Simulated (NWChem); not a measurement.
Isomers of C$_{2}$H$_{5}$ClOSi, each optimised at B3LYP/6-31G* with NWChem, gas phase unless a solvent is named. Flexible species stand in one conformer each, which need not be the lowest. Pople sets run with spherical d functions. Relative energies count from the lowest isomer at each level and are electronic, without zero-point energy, on those geometries.

A: ClC(=C)[SiH2]O
B: C1[Si@H](OC1)Cl
C: Cl[SiH]1COC1
D: CC(=O)[SiH2]Cl

```tsv
quantity	A	B	C	D
relative energy, B3LYP/6-31G* (kcal/mol)	33.5	0.0	39.0	18.1
relative energy, B3LYP/def2-TZVP (kcal/mol)	27.5	0.0	40.8	20.3
relative energy, r2SCAN/def2-TZVP (kcal/mol)	31.0	0.0	41.4	23.7
relative energy, PW6B95/def2-TZVP (kcal/mol)	31.8	0.0	41.4	24.5
SMD solvation free energy in water, B3LYP/6-31G* (kcal/mol)	-3.2	-3.0	-2.0	-1.7
```
